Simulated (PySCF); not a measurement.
Gas-phase reaction: H3SiOH + 6 SiO(OH)2 = 4 Si(OH)4 + Si3O3

Method: PySCF energies (xtb for GFN2) plus ideal-gas RRHO corrections (1 bar). † marks an energy on the PBE0/def2-TZVP geometry and frequencies; other levels use their own. All species are closed-shell singlets. H3SiOH, SiO(OH)2, Si3O3: computed as isolated molecules; such fragments, hydroxides, amides, oligomers or adducts are transient or little studied in the gas. The harmonic model lacks anharmonicity and excited electronic states, which grow with temperature; levels with a mode under 35 cm⁻¹ are left out. Internal rotation in H3SiOH, SiO(OH)2, Si(OH)4 is treated as a harmonic vibration of one conformer, which makes the entropy rough. Soft modes under 120 cm⁻¹ make the harmonic entropy rough for Si3O3.

ΔH° and ΔS° at 298 K: GFN2-xTB -88 kJ, -357 J/K; M06-2X/def2-TZVP† -1064 kJ, -360 J/K; PBE/def2-TZVP† -854 kJ, -360 J/K; PBE0/def2-TZVP -963 kJ, -360 J/K.

Problem. With the heat capacities included, give log10 K (1 bar) at 500, 800, 1000, 1200, 1800 K from GFN2-xTB, M06-2X/def2-TZVP†, PBE/def2-TZVP†, PBE0/def2-TZVP.

Solution. 
```json
[
 {"T (K)": "500", "GFN2-xTB": "-9.1", "M06-2X/def2-TZVP†": "92.6", "PBE/def2-TZVP†": "70.7", "PBE0/def2-TZVP": "82.1"},
 {"T (K)": "800", "GFN2-xTB": "-12.0", "M06-2X/def2-TZVP†": "51.5", "PBE/def2-TZVP†": "37.8", "PBE0/def2-TZVP": "44.9"},
 {"T (K)": "1000", "GFN2-xTB": "-12.8", "M06-2X/def2-TZVP†": "37.9", "PBE/def2-TZVP†": "27.0", "PBE0/def2-TZVP": "32.7"},
 {"T (K)": "1200", "GFN2-xTB": "-13.3", "M06-2X/def2-TZVP†": "28.9", "PBE/def2-TZVP†": "19.8", "PBE0/def2-TZVP": "24.5"},
 {"T (K)": "1800", "GFN2-xTB": "-14.0", "M06-2X/def2-TZVP†": "14.1", "PBE/def2-TZVP†": "8.0", "PBE0/def2-TZVP": "11.2"}
]
```
